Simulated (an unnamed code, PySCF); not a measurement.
ClGeH₃Zn. Atoms are numbered in the order given.

```xyz
6

Zn     0.0000     0.0000    -0.5974
Cl     0.0000     0.0000    -2.7301
Ge     0.0000     0.0000     1.7900
H      1.2465     0.7197     2.3506
H     -1.2465     0.7197     2.3506
H      0.0000    -1.4394     2.3506
```

Coordinates come from a B3LYP-D3(BJ)/def2-SVP optimisation. The structure was generated by enumeration; whether it is a known compound was not checked.

Vertical ionisation energy (IE) and electron affinity (EA) in eV. Rows of orbital energies are one-electron estimates. Where ΔSCF, EOM or ADC give a negative EA the extra electron is unbound and the value depends on the basis.

```
level                                                                   IE     EA
-------------------------------------------------------------------  -----  -----
−ε(HOMO), −ε(LUMO), M06-2X/def2-TZVPD (PySCF)                         9.12   0.67
−ε(HOMO), −ε(LUMO), PBE/def2-TZVPD (PySCF)                            7.27   1.86
ΔSCF, PBE0/def2-SVPD (unnamed code), final states of multiplicity 2 and 2  10.32  -0.27
ΔSCF, PBE/def2-SVPD (unnamed code), final states of multiplicity 2 and 2   10.13  -0.11
```

What vertical singlet–triplet gap does ΔSCF give with PBE0/def2-SVPD (unnamed code) and with PBE/def2-SVPD (unnamed code)? (Estimate from the structure and the level; the computed values follow.)

5.29 and 5.14 eV (triplet above singlet where positive).
